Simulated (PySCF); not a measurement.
Gas-phase reaction: HOI + OH ⇌ HI + HO2

Computed with PySCF and rigid-rotor harmonic-oscillator thermochemistry at 1 bar. † marks an energy on the PBE0/def2-TZVP geometry and frequencies; other levels use their own. Open shells (unrestricted): OH (multiplicity 2, electronic degeneracy 4), HO2 (multiplicity 2); the rest are closed-shell singlets. Spin-orbit splitting is ignored; it lowers the true energy and changes the entropy of OH. I: scalar-relativistic def2 core potential, no spin-orbit coupling. The harmonic model lacks anharmonicity and excited electronic states, which grow with temperature; levels with a mode under 35 cm⁻¹ are left out.

| level | ΔE electronic, kJ | ΔH°(298 K), kJ | ΔS°(298 K), J/K | ΔG°(1200 K), kJ |
|---|---|---|---|---|
| HF/def2-TZVP† | 84 | 80 | -3 | 87 |
| PBE/def2-SVP | -17 | -21 | -4 | -13 |
| PBE/def2-TZVP† | 20 | 16 | -3 | 23 |
| PBE0/def2-TZVP | 37 | 32 | -3 | 39 |
| r2SCAN/def2-TZVP† | 39 | 35 | -3 | 42 |
| ωB97M-V/def2-TZVP† | 45 | 41 | -3 | 48 |
| ωB97X-V/def2-TZVP† | 36 | 32 | -3 | 39 |
ΔH° is lowest at PBE/def2-SVP and highest at HF/def2-TZVP†. No reference value is set beside these.
